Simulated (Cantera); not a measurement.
Source: NASA polynomial tables (part measured, part estimated), evaluated in Cantera. Values are per mole of reaction as written; species without (g) are pure solids or liquids, kept so even where they would boil at 1 bar.

### Question
Between 300 and 1023 K, where is each reaction favourable under standard conditions?
- 2 K + H2S(g) + SF4(g) = 2 S + 2 KHF2
- H2(g) + 4 KF = 2 KHF2 + 2 K(g)
- 8 H2(g) + 3 K2S + 2 SF6(g) = 6 KHF2 + 5 H2S(g)

### Answer
- 2 K + H2S(g) + SF4(g) = 2 S + 2 KHF2: ΔG° is -970 kJ at 300 K and -778 kJ at 1023 K; it stays negative (K > 1). ΔH° is -994 kJ and ΔS° -211 J/K at 1023 K.
- H2(g) + 4 KF = 2 KHF2 + 2 K(g): ΔG° is 550 kJ at 300 K and 421 kJ at 1023 K; it stays positive (K < 1). ΔH° is 619 kJ and ΔS° 193 J/K at 1023 K.
- 8 H2(g) + 3 K2S + 2 SF6(g) = 6 KHF2 + 5 H2S(g): ΔG° is -2023 kJ at 300 K and -1924 kJ at 1023 K; it stays negative (K > 1). ΔH° is -1999 kJ and ΔS° -74 J/K at 1023 K.
